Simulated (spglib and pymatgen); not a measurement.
```cif
data_Cl8Cs4Mn2
_chemical_formula_sum 'Cs4 Mn2 Cl8'
_space_group_name_H-M_alt 'I4/mmm'
_space_group_IT_number 139
_space_group_name_Hall '-I 4 2'
_cell_length_a 5.14018
_cell_length_b 5.14018
_cell_length_c 16.99053
_cell_angle_alpha 90.000
_cell_angle_beta 90.000
_cell_angle_gamma 90.000
loop_
_atom_site_label
_atom_site_type_symbol
_atom_site_symmetry_multiplicity
_atom_site_Wyckoff_symbol
_atom_site_fract_x
_atom_site_fract_y
_atom_site_fract_z
_atom_site_occupancy
Cs1 Cs 4 e 0.00000 0.00000 0.35680 1
Mn1 Mn 2 a 0.00000 0.00000 0.00000 1
Cl1 Cl 4 e 0.00000 0.00000 0.14852 1
Cl2 Cl 4 c 0.00000 0.50000 0.00000 1
```

Question: Compute the powder pattern for neutron radiation (λ = 1.5401 Å).

Answer: Simulated powder pattern, neutron, λ = 1.5401 Å (kinematic, ideal powder, no thermal factors, coherent scattering alone; the 30 strongest lines at most, above 1 %, up to 2θ = 90°):

```
2θ (°)  d (Å)  I/Imax (%)       hkl
------  -----  ----------  --------
10.40   8.495         5.3     (002)
23.34   3.806          11     (103)
26.65   3.342          59     (112)
31.56   2.832          15     (006)
32.38   2.762         100     (114)
34.87   2.570          38     (200)
42.39   2.130         7.5     (213)
42.52   2.124         5.6     (008)
47.74   1.903          29     (206)
50.14   1.817          20     (220)
56.11   1.637          14     (208)
57.68   1.597          30     (312)
60.04   1.539          39  (1 1 10)
60.46   1.529          20     (226)
60.96   1.518          67     (314)
63.72   1.459         3.3     (219)
67.70   1.383         3.5     (323)
67.79   1.381          11     (228)
71.42   1.319         5.1  (1 1 12)
73.63   1.285          11     (400)
76.77   1.240         3.1  (2 0 12)
78.47   1.218         2.9     (413)
78.77   1.214         4.7  (0 0 14)
79.89   1.199         9.6     (332)
81.93   1.175          52  (3 1 10)
82.30   1.170          13     (406)
82.74   1.165          23     (334)
84.13   1.149          20     (420)
88.92   1.099         7.8     (408)
89.13   1.097          17  (2 0 14)
```

Coordinates from mp-1025252 of the Materials Project (computed, not measured). (spglib and pymatgen; tolerance 0.01 Å.)
